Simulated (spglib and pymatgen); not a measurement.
# Zn3(PO4)2: one structure

Data:

```yaml
crystal:
  lattice:
    - [4.09502, -2.82052, 0.00000]
    - [4.09502, 2.82052, 0.00000]
    - [-3.85701, 0.00000, 14.46026]
  atoms:
    - { symbol: Zn, position: [0.17631, 0.28745, 0.93168] }
    - { symbol: Zn, position: [0.82369, 0.71255, 0.06832] }
    - { symbol: Zn, position: [0.71255, 0.82369, 0.56832] }
    - { symbol: Zn, position: [0.28745, 0.17631, 0.43168] }
    - { symbol: Zn, position: [0.25352, 0.74648, 0.75000] }
    - { symbol: Zn, position: [0.74648, 0.25352, 0.25000] }
    - { symbol: P, position: [0.08889, 0.22989, 0.62870] }
    - { symbol: P, position: [0.91111, 0.77011, 0.37130] }
    - { symbol: P, position: [0.77011, 0.91111, 0.87130] }
    - { symbol: P, position: [0.22989, 0.08889, 0.12870] }
    - { symbol: O, position: [0.96327, 0.02251, 0.14612] }
    - { symbol: O, position: [0.03673, 0.97749, 0.85388] }
    - { symbol: O, position: [0.97749, 0.03673, 0.35388] }
    - { symbol: O, position: [0.02251, 0.96327, 0.64612] }
    - { symbol: O, position: [0.36985, 0.21225, 0.22072] }
    - { symbol: O, position: [0.63015, 0.78775, 0.77928] }
    - { symbol: O, position: [0.78775, 0.63015, 0.27928] }
    - { symbol: O, position: [0.21225, 0.36985, 0.72072] }
    - { symbol: O, position: [0.42596, 0.81254, 0.07904] }
    - { symbol: O, position: [0.57404, 0.18746, 0.92096] }
    - { symbol: O, position: [0.18746, 0.57404, 0.42096] }
    - { symbol: O, position: [0.81254, 0.42596, 0.57904] }
    - { symbol: O, position: [0.32161, 0.11045, 0.56242] }
    - { symbol: O, position: [0.67839, 0.88955, 0.43758] }
    - { symbol: O, position: [0.88955, 0.67839, 0.93758] }
    - { symbol: O, position: [0.11045, 0.32161, 0.06242] }
```

Q: What is the symmetry of this crystal? Give space group, standard cell and sites.

A: Monoclinic, point group 2/m, Pearson symbol mS52; the primitive cell holds 26 atoms. Sites, in one of the equivalent choices of origin:

Space group C2/c (No. 15); a = 8.1900 Å, b = 5.6410 Å, c = 14.9658 Å, α = γ = 90.00°, β = 104.93°

```
atom  site  symmetry       x       y       z
----  ----  --------  ------  ------  ------
Zn      8f         1  0.2319  0.0556  0.4317
Zn      4e         2  0.5000  0.2465  0.2500
P       8f         1  0.1594  0.0705  0.1287
O       8f         1  0.0071  0.0296  0.8539
O       8f         1  0.2911  0.0788  0.2207
O       8f         1  0.1193  0.3067  0.0790
O       8f         1  0.2160  0.1056  0.5624
```

Structure: Materials Project mp-557920, relaxed with DFT. Worked out with spglib and pymatgen to 0.01 Å.
